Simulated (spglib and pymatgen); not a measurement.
```yaml
crystal:
  lattice:
    - [0.00000, 3.69183, 3.69183]
    - [3.69183, 0.00000, 3.69183]
    - [3.69183, 3.69183, 0.00000]
  atoms:
    - { symbol: Sm, position: [0.75000, 0.75000, 0.75000] }
    - { symbol: Y, position: [0.00000, 0.00000, 0.00000] }
    - { symbol: Fe, position: [0.37501, 0.37501, 0.37501] }
    - { symbol: Fe, position: [0.87497, 0.37501, 0.37501] }
    - { symbol: Fe, position: [0.37501, 0.87497, 0.37501] }
    - { symbol: Fe, position: [0.37501, 0.37501, 0.87497] }
```

Question: Give it as an XYZ file.

Answer: 
```xyz
6
Lattice="0.0000 3.6918 3.6918 3.6918 0.0000 3.6918 3.6918 3.6918 0.0000" Properties=species:S:1:pos:R:3 pbc="T T T"
Sm     5.5378     5.5378     5.5378
Y      0.0000     0.0000     0.0000
Fe     2.7690     2.7690     2.7690
Fe     2.7690     4.6147     4.6147
Fe     4.6147     2.7690     4.6147
Fe     4.6147     4.6147     2.7690
```

Coordinates from mp-1218992 of the Materials Project (computed, not measured). Worked out with spglib and pymatgen to 0.01 Å.
